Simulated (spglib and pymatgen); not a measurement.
# Hf$_{9}$FeMo$_{4}$: a form to analyse

An unreduced description of a crystal follows.

```yaml
crystal:
  lattice:
    - [4.84524, 6.80601, 1.10013]
    - [-11.54380, -2.61208, 2.45595]
    - [-3.18942, 10.56878, 13.20809]
  atoms:
    - { symbol: Fe, position: [0.58875, 0.19125, 0.68429] }
    - { symbol: Fe, position: [0.75541, 0.19125, 0.01762] }
    - { symbol: Hf, position: [0.58280, 0.81179, 0.81078] }
    - { symbol: Hf, position: [0.60568, 0.58573, 0.75464] }
    - { symbol: Hf, position: [0.96226, 0.19125, 0.81078] }
    - { symbol: Hf, position: [0.72118, 0.57071, 0.43132] }
    - { symbol: Hf, position: [0.62298, 0.81179, 0.27060] }
    - { symbol: Hf, position: [0.52744, 0.19125, 0.55280] }
    - { symbol: Hf, position: [0.03664, 0.79677, 0.14912] }
    - { symbol: Hf, position: [0.92192, 0.58573, 0.55280] }
    - { symbol: Hf, position: [0.91304, 0.19125, 0.55280] }
    - { symbol: Hf, position: [0.22008, 0.58573, 0.75464] }
    - { symbol: Hf, position: [0.73848, 0.79677, 0.94728] }
    - { symbol: Hf, position: [0.76136, 0.57071, 0.89114] }
    - { symbol: Hf, position: [0.12408, 0.79677, 0.94728] }
    - { symbol: Hf, position: [0.38190, 0.19125, 0.89114] }
    - { symbol: Hf, position: [0.81672, 0.19125, 0.14912] }
    - { symbol: Hf, position: [0.30752, 0.58573, 0.55280] }
    - { symbol: Hf, position: [0.43112, 0.19125, 0.14912] }
    - { symbol: Hf, position: [0.42224, 0.79677, 0.14912] }
    - { symbol: Mo, position: [0.17208, 0.19125, 0.35096] }
    - { symbol: Mo, position: [0.03491, 0.19125, 0.23813] }
    - { symbol: Mo, position: [0.98623, 0.52974, 0.12530] }
    - { symbol: Mo, position: [0.35793, 0.85276, 0.57662] }
    - { symbol: Mo, position: [0.67208, 0.19125, 0.35096] }
    - { symbol: Mo, position: [0.97076, 0.85276, 0.46379] }
    - { symbol: Mo, position: [0.37340, 0.52974, 0.23813] }
    - { symbol: Mo, position: [0.30925, 0.19125, 0.46379] }
```

Question: What is the symmetry of this crystal? Give space group, standard cell and sites.

Answer: Hexagonal, point group 6/mmm, Pearson symbol hP28; the primitive cell holds 28 atoms. Sites, in one of the equivalent choices of origin:

Space group P6₃/mmc (No. 194); a = 8.666 Å, b = 8.666 Å, c = 8.427 Å, α = 90.00°, β = 90.00°, γ = 120.00°

```json
[
 {"atom": "Hf", "site": "12k", "symmetry": ".m.", "x": "0.2018", "y": "0.4037", "z": "0.0572"},
 {"atom": "Hf", "site": "6h", "symmetry": "mm2", "x": "0.5402", "y": "0.0804", "z": "0.2500"},
 {"atom": "Fe", "site": "2c", "symmetry": "-6m2", "x": "0.3333", "y": "0.6667", "z": "0.2500"},
 {"atom": "Mo", "site": "6h", "symmetry": "mm2", "x": "0.2257", "y": "0.1128", "z": "0.2500"},
 {"atom": "Mo", "site": "2a", "symmetry": "-3m.", "x": "0.0000", "y": "0.0000", "z": "0.0000"}
]
```

Structure: Materials Project mp-1193558, relaxed with DFT. Analysis: spglib and pymatgen, 0.01 Å.
